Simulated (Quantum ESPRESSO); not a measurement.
```
CELL_PARAMETERS angstrom
      0.00000     3.71867     3.71867
      3.71867     0.00000     3.71867
      3.71867     3.71867     0.00000
ATOMIC_POSITIONS crystal
  Zr 0.99913 0.00255 0.99771
  Zr 0.25487 0.24110 0.25552
  Ir 0.12405 0.62956 0.61769
  Ir 0.62028 0.62470 0.12415
  Ir 0.62609 0.12812 0.62511
  Ir 0.62558 0.62396 0.62982
```

Computed with LDA (PZ), GBRV 1.5 ultrasoft (LDA) pseudopotentials (plane waves; Quantum ESPRESSO).

The set-up and first iterations of a Quantum ESPRESSO log for ZrIr2 (P1, 6 atoms in the cell):

```
     G-vector sticks info
     --------------------
     sticks:   dense  smooth     PW     G-vecs:    dense   smooth      PW
     Sum        1285     649    199                30923    11017    1837

     bravais-lattice index     =            0
     lattice parameter (alat)  =       9.9381  a.u.
     unit-cell volume          =     694.0480 (a.u.)^3
     number of atoms/cell      =            6
     number of atomic types    =            2
     number of electrons       =        84.00
     number of Kohn-Sham states=           50
     kinetic-energy cutoff     =      24.0000  Ry
     charge density cutoff     =     192.0000  Ry
     scf convergence threshold =      1.0E-11
     mixing beta               =       0.7000
     number of iterations used =            8  plain     mixing
     Exchange-correlation= SLA  PZ   NOGX NOGC
                           (   1   1   0   0   0   0   0)

     crystal axes: (cart. coord. in units of alat)
   [... lines left out ...]
         5        Ir     tau(   5) = (   0.5326140   0.8847370   0.5333077  )
         6        Ir     tau(   6) = (   0.8865563   0.8876990   0.8835625  )

   Crystallographic axes

     site n.     atom                  positions (cryst. coord.)
         1        Zr     tau(   1) = ( -0.0008690  0.0025540 -0.0022930  )
         2        Zr     tau(   2) = (  0.2548710  0.2411030  0.2555180  )
         3        Ir     tau(   3) = (  0.1240470  0.6295640  0.6176940  )
         4        Ir     tau(   4) = (  0.6202760  0.6246960  0.1241520  )
         5        Ir     tau(   5) = (  0.6260940  0.1281170  0.6251130  )
         6        Ir     tau(   6) = (  0.6255810  0.6239650  0.6298150  )

     number of k points=    36  Methfessel-Paxton smearing, width (Ry)=  0.0073
                       cart. coord. in units 2pi/alat
        k(    1) = (   0.0000000   0.0000000   0.0000000), wk =   0.0312500
        k(    2) = (   0.1767767   0.1767767  -0.1767767), wk =   0.0625000
        k(    3) = (  -0.3535534  -0.3535534   0.3535534), wk =   0.0312500
   [... 33 lines left out ...]

     Dense  grid:    30923 G-vectors     FFT dimensions: (  45,  45,  45)

     Smooth grid:    11017 G-vectors     FFT dimensions: (  32,  32,  32)

     Initial potential from superposition of free atoms

     starting charge      81.9963, renormalised to      84.0000

     negative rho (up, down):  1.573E+00 0.000E+00
     Self-consistent Calculation

     iteration #  1     ecut=    24.00 Ry     beta= 0.70

---- Real-time Memory Report at c_bands before calling an iterative solver
           172 MiB given to the printing process from OS
            68 MiB allocation reported by mallinfo(arena+hblkhd)
------------------

     negative rho (up, down):  1.233E+00 0.000E+00

     total energy              =    -920.71923158 Ry
     estimated scf accuracy    <       8.89085515 Ry

     iteration #  2     ecut=    24.00 Ry     beta= 0.70

---- Real-time Memory Report at c_bands before calling an iterative solver
           216 MiB given to the printing process from OS
            76 MiB allocation reported by mallinfo(arena+hblkhd)
------------------

     negative rho (up, down):  1.370E+00 0.000E+00

     total energy              =    -924.50997007 Ry
     estimated scf accuracy    <      28.83542543 Ry

     iteration #  3     ecut=    24.00 Ry     beta= 0.70

---- Real-time Memory Report at c_bands before calling an iterative solver
           217 MiB given to the printing process from OS
            78 MiB allocation reported by mallinfo(arena+hblkhd)
------------------

     negative rho (up, down):  1.370E+00 0.000E+00

     total energy              =    -926.75853276 Ry
     estimated scf accuracy    <       3.30314013 Ry
```

**Question.** Will this run converge, and how will it end?

**Answer.** The run converged in 33 iterations. Its thresholds were met; that alone does not show that basis and mesh suffice. Warnings to mind: c_bands:  2 eigenvalues not converged. It ends on: free energy E − TS -12603.6762 eV; Fermi level (on the code's own zero) 19.68 eV; pressure -22.21 GPa; largest force (vector length) 0.487 eV/Å. The log goes on:

```
   [... 28 blocks of this kind left out ...]

     iteration # 32     ecut=    24.00 Ry     beta= 0.70

---- Real-time Memory Report at c_bands before calling an iterative solver
           222 MiB given to the printing process from OS
            80 MiB allocation reported by mallinfo(arena+hblkhd)
------------------

     negative rho (up, down):  1.355E+00 0.000E+00

     total energy              =    -926.35311154 Ry
     estimated scf accuracy    <          1.3E-10 Ry

     iteration # 33     ecut=    24.00 Ry     beta= 0.70

---- Real-time Memory Report at c_bands before calling an iterative solver
           222 MiB given to the printing process from OS
            80 MiB allocation reported by mallinfo(arena+hblkhd)
------------------

     negative rho (up, down):  1.355E+00 0.000E+00
     End of self-consistent calculation

     the Fermi energy is    19.6775 ev

!    total energy              =    -926.35311154 Ry
     estimated scf accuracy    <          6.3E-12 Ry
     smearing contrib. (-TS)   =       0.00013232 Ry
     internal energy E=F+TS    =    -926.35324386 Ry

     convergence has been achieved in  33 iterations

     negative rho (up, down):  1.355E+00 0.000E+00

     Forces acting on atoms (cartesian axes, Ry/au):

     atom    1 type  1   force =    -0.00118841    0.00318198   -0.00222807
     atom    2 type  1   force =     0.00190839   -0.00622706    0.00251480
     atom    3 type  2   force =     0.00445443    0.00606478    0.00163997
     atom    4 type  2   force =     0.00317042    0.00791821    0.00709677
     atom    5 type  2   force =     0.00084200    0.00410662   -0.00210615
     atom    6 type  2   force =    -0.00918683   -0.01504453   -0.00691732

     Total force =     0.025065     Total SCF correction =     0.000013

     negative rho (up, down):  1.355E+00 0.000E+00
          total   stress  (Ry/bohr**3)                   (kbar)     P=     -222.11
  -0.00150705   0.00001320  -0.00001441         -221.69        1.94       -2.12
   0.00001320  -0.00150996   0.00000403            1.94     -222.12        0.59
  -0.00001441   0.00000403  -0.00151259           -2.12        0.59     -222.51

   JOB DONE.
```

For comparison: a first run was changed to give this one (ecutwfc: 40 Ry → 24 Ry; ecutrho: 320 Ry → 192 Ry), and from it to this one the free energy goes up by 130 meV/atom, the pressure goes from -13.84 to -22.21 GPa and the largest force hardly changes (0.478 to 0.487 eV/Å).

The starting cell comes from a database of computed structures (which also holds hypothetical and non-ambient phases and stackings), without a prior relaxation at this level. Its atoms were displaced at random from the sites of space group no. 227. Spin-orbit coupling is off. Spin polarisation is off.

The run was DFT, LDA (PZ), plane waves, GBRV 1.5 ultrasoft (LDA) pseudopotentials. Main settings of its input:

| key | value |
|---|---|
| ecutwfc | 24 Ry |
| ecutrho | 192 Ry |
| occupations | smearing |
| smearing | methfessel-paxton |
| degauss | 0.0073499 Ry |
| potentials | {Zr: zr_lda_v1.uspp.F.UPF, Ir: ir_lda_v1.2.uspp.F.UPF} |
| K_POINTS | automatic 4 4 4 0 0 0 |
| conv_thr | 1e-11 Ry |
| mixing_beta | 0.7 |
